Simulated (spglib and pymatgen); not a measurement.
```cif
data_La12N4S12
_chemical_formula_sum 'La12 S12 N4'
_space_group_name_H-M_alt 'Pnma'
_space_group_IT_number 62
_space_group_name_Hall '-P 2ac 2n'
_cell_length_a 12.24029
_cell_length_b 4.17129
_cell_length_c 13.25564
_cell_angle_alpha 90.000
_cell_angle_beta 90.000
_cell_angle_gamma 90.000
loop_
_atom_site_label
_atom_site_type_symbol
_atom_site_symmetry_multiplicity
_atom_site_Wyckoff_symbol
_atom_site_fract_x
_atom_site_fract_y
_atom_site_fract_z
_atom_site_occupancy
La1 La 4 c 0.09511 0.25000 0.62560 1
La2 La 4 c 0.22886 0.25000 0.87010 1
La3 La 4 c 0.03387 0.25000 0.15282 1
S1 S 4 c 0.26573 0.25000 0.20506 1
S2 S 4 c 0.07167 0.25000 0.39290 1
S3 S 4 c 0.14453 0.75000 0.00159 1
N1 N 4 c 0.05493 0.25000 0.79804 1
```

Do the factor-group analysis of the Γ-point phonons.

Point group mmm, 28 atoms in the primitive cell, 84 modes. Γ = 14Ag + 7B1g + 14B2g + 7B3g + 7Au + 14B1u + 7B2u + 14B3u. Acoustic: B1u + B2u + B3u. IR active: 13B1u + 6B2u + 13B3u. Raman active: 14Ag + 7B1g + 14B2g + 7B3g. Silent: 7Au. (Labels as in phonopy's character tables, standard setting.)

Structure: Materials Project mp-555129, relaxed with DFT. By spglib and pymatgen, symprec 0.01 Å.
